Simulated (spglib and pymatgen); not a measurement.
Gd(Ni$_{2}$B)$_{6}$: a form to analyse

Consider the following.

```cif
data_B12Gd2Ni24
_chemical_formula_sum 'Gd2 Ni24 B12'
_space_group_name_H-M_alt 'P 1'
_space_group_IT_number 1
_cell_length_a 6.03279
_cell_length_b 6.03279
_cell_length_c 10.97341
_cell_angle_alpha 90.000
_cell_angle_beta 90.000
_cell_angle_gamma 75.191
loop_
_space_group_symop_operation_xyz
  'x, y, z'
loop_
_atom_site_label
_atom_site_type_symbol
_atom_site_fract_x
_atom_site_fract_y
_atom_site_fract_z
_atom_site_occupancy
Gd1 Gd 0.83420 0.16580 0.50260 1
Gd2 Gd 0.16580 0.83420 0.00260 1
Ni1 Ni 0.56510 0.43490 0.08120 1
Ni2 Ni 0.43490 0.56510 0.58120 1
Ni3 Ni 0.78240 0.21760 0.90070 1
Ni4 Ni 0.21760 0.78240 0.40070 1
Ni5 Ni 0.54340 0.19500 0.26600 1
Ni6 Ni 0.45660 0.80500 0.76600 1
Ni7 Ni 0.80500 0.45660 0.26600 1
Ni8 Ni 0.19500 0.54340 0.76600 1
Ni9 Ni 0.14540 0.11840 0.24460 1
Ni10 Ni 0.85460 0.88160 0.74460 1
Ni11 Ni 0.88160 0.85460 0.24460 1
Ni12 Ni 0.11840 0.14540 0.74460 1
Ni13 Ni 0.65890 0.72870 0.43210 1
Ni14 Ni 0.34110 0.27130 0.93210 1
Ni15 Ni 0.27130 0.34110 0.43210 1
Ni16 Ni 0.72870 0.65890 0.93210 1
Ni17 Ni 0.63030 0.00430 0.06310 1
Ni18 Ni 0.36970 0.99570 0.56310 1
Ni19 Ni 0.99570 0.36970 0.06310 1
Ni20 Ni 0.00430 0.63030 0.56310 1
Ni21 Ni 0.47370 0.78750 0.22400 1
Ni22 Ni 0.52630 0.21250 0.72400 1
Ni23 Ni 0.21250 0.52630 0.22400 1
Ni24 Ni 0.78750 0.47370 0.72400 1
B1 B 0.83600 0.16400 0.16190 1
B2 B 0.16400 0.83600 0.66190 1
B3 B 0.48820 0.51180 0.34610 1
B4 B 0.51180 0.48820 0.84610 1
B5 B 0.32590 0.24370 0.11490 1
B6 B 0.67410 0.75630 0.61490 1
B7 B 0.75630 0.67410 0.11490 1
B8 B 0.24370 0.32590 0.61490 1
B9 B 0.40170 0.01150 0.37760 1
B10 B 0.59830 0.98850 0.87760 1
B11 B 0.98850 0.59830 0.37760 1
B12 B 0.01150 0.40170 0.87760 1
```

Find the space group, the conventional cell and the occupied Wyckoff positions.

Orthorhombic, point group mm2, Pearson symbol oS76; the primitive cell holds 38 atoms. Sites, in one of the equivalent choices of origin:

Space group Cmc2₁ (No. 36); a = 9.5600 Å, b = 7.3610 Å, c = 10.9734 Å, α = 90.00°, β = 90.00°, γ = 90.00°

```
atom  site  symmetry       x       y       z
----  ----  --------  ------  ------  ------
Gd      4a       m..  0.0000  0.1658  0.9974
Ni      4a       m..  0.0000  0.4349  0.4188
Ni      4a       m..  0.0000  0.2176  0.5993
Ni      8b         1  0.1308  0.3258  0.2340
Ni      8b         1  0.1319  0.0135  0.7554
Ni      8b         1  0.3062  0.0349  0.0679
Ni      8b         1  0.1827  0.1870  0.4369
Ni      8b         1  0.3694  0.1569  0.2760
B       4a       m..  0.0000  0.1640  0.3381
B       4a       m..  0.0000  0.5118  0.1539
B       8b         1  0.2152  0.4589  0.3851
B       8b         1  0.2934  0.3049  0.1224
```

Structure: Materials Project mp-1204079, relaxed with DFT. (spglib and pymatgen; tolerance 0.01 Å.)
